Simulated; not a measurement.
Input and output of a self-consistent single point for MoSi2 (I4mm, 3 atoms in the cell) (unnamed code).

Method of the run: PBE (plane waves, PAW; the unnamed code).

The change in words: lattice scaled by 0.98; kpoints.mp_grid.grid: 14 14 14 → 11 11 11. Reference geometry:
```xyz
3
Lattice="-1.5970 1.5970 3.9054 1.5970 -1.5970 3.9054 1.5970 1.5970 -3.9054" Properties=species:S:1:pos:R:3 pbc="T T T"
Si     0.0000     0.0000     5.2441
Si     0.0000     0.0000     2.6166
Mo     0.0000     0.0000     0.0000
```

Reference input (self-consistent single point, DFT, PBE, plane waves, default PAW files): basis.ecutwfc = 420 eV; kpoints.mp_grid.grid = 14 14 14; hamiltonian.xc = pbe; hamiltonian.pseudopotentials = {kind: paw} (the program's default PAW files); scf.occupations.method = gaussian; scf.occupations.width = 0.1 eV. This run's input differs from it in these lines:

Input for the unnamed code:
```diff
@@ -2,8 +2,8 @@
   lattice:
-    - [-1.596975, 1.596975, 3.905375]
-    - [1.596975, -1.596975, 3.905375]
-    - [1.596975, 1.596975, -3.905375]
+    - [-1.565036, 1.565036, 3.827267]
+    - [1.565036, -1.565036, 3.827267]
+    - [1.565036, 1.565036, -3.827267]
   atoms:
-    - { symbol: Si, position_ang: [-0.000000, 0.000000, 5.244145] }
-    - { symbol: Si, position_ang: [-0.000000, 0.000000, 2.616601] }
+    - { symbol: Si, position_ang: [-0.000000, 0.000000, 5.139262] }
+    - { symbol: Si, position_ang: [0.000000, -0.000000, 2.564269] }
     - { symbol: Mo, position_ang: [0.000000, 0.000000, 0.000000] }
@@ -12,3 +12,3 @@
 kpoints:
-  mp_grid: { grid: [14, 14, 14] }
+  mp_grid: { grid: [11, 11, 11] }
 hamiltonian:
```

Output, abridged:

```
SCF iter   1: F=—  HF=-6228.923946 eV  |F-HF|=—  |Δ(HF+E_count)|=         —  Δρ=5.34e-3  dr2=1.08e-2  ethr=1.77e-3  ⟨swp⟩=5.1  Hψ=10750  notcnv=0
all-band conjugate gradients solve this SCF's bands
preconditioner: auto → Kerker (q_TF=auto, 2.496 Å⁻¹)
SCF iter   2: F=—  HF=-6228.922053 eV  |F-HF|=—  |Δ(HF+E_count)|=   1.89e-3  Δρ=2.97e-3  dr2=3.62e-3  ethr=4.89e-5  ⟨swp⟩=1.0  Hψ=2900  notcnv=0
SCF iter   3: F=—  HF=-6228.921074 eV  |F-HF|=—  |Δ(HF+E_count)|=   9.79e-4  Δρ=3.85e-4  dr2=8.55e-5  ethr=1.65e-5  ⟨swp⟩=2.4  Hψ=2968  notcnv=0
SCF iter   4: F=—  HF=-6228.921063 eV  |F-HF|=—  |Δ(HF+E_count)|=   1.10e-5  Δρ=1.42e-4  dr2=5.25e-6  ethr=3.89e-7  ⟨swp⟩=2.5  Hψ=2764  notcnv=0
SCF iter   5: F=—  HF=-6228.921062 eV  |F-HF|=—  |Δ(HF+E_count)|=   7.72e-7  Δρ=2.50e-5  dr2=2.51e-7  ethr=2.39e-8  ⟨swp⟩=2.2  Hψ=2757  notcnv=0
SCF iter   6: F=-6228.921062 eV  HF=-6228.921062 eV  |F-HF|=3.63e-9  |Δ(HF+E_count)|=   2.09e-8  Δρ=4.51e-6  dr2=7.24e-9  ethr=4.55e-10  ⟨swp⟩=5.0  Hψ=7858  notcnv=0
SCF 1 converged in 6 iterations: F = -6228.921062 eV  dr2 = 7.24e-9
Free energy (F): -6228.921062 eV
Internal energy: -6228.919197 eV  (E = F + TS)
E sigma→0 (E₀):  -6228.920130 eV
Entropy (-TS):   -0.001865 eV (-0.622 meV/atom)
Fermi energy:    17.314555 eV
--- Forces (eV/Å), atoms counted from 1 ---
  atom   1  Si     0.00000000    -0.00000000    -0.59396983
  atom   2  Si    -0.00000000    -0.00000000     0.15218663
  atom   3  Mo    -0.00000000    -0.00000000     0.44178327
--- Stress (GPa, compression-positive) ---
       19.114148       0.000000       0.000000
        0.000000      19.114148       0.000000
        0.000000      -0.000000      22.728225
  P = ⅓ Tr σ = 20.3188 GPa (203.188 kbar)
  The stress holds the Pulay correction. Without it, at fixed plane waves, as pw.x and ABINIT print it: P = 20.2757 GPa
```

The run converged in 6 iterations. Against the reference run the free energy goes up by 58.8 meV/atom, the pressure goes from 4.56 to 20.32 GPa and the largest force goes from 0.631 to 0.594 eV/Å.

The starting cell has typed, rounded lattice constants, without a prior relaxation at this level. Its lattice was rescaled by up to half a per cent. One atom was moved a little off its site on purpose. For this run, on top of that: lattice scaled by 0.98. Spin polarisation is off. With a pressure of about 20 GPa the cell is away from its equilibrium volume at this level. The unnamed code's pressure includes its estimate of the finite-basis (Pulay) stress.
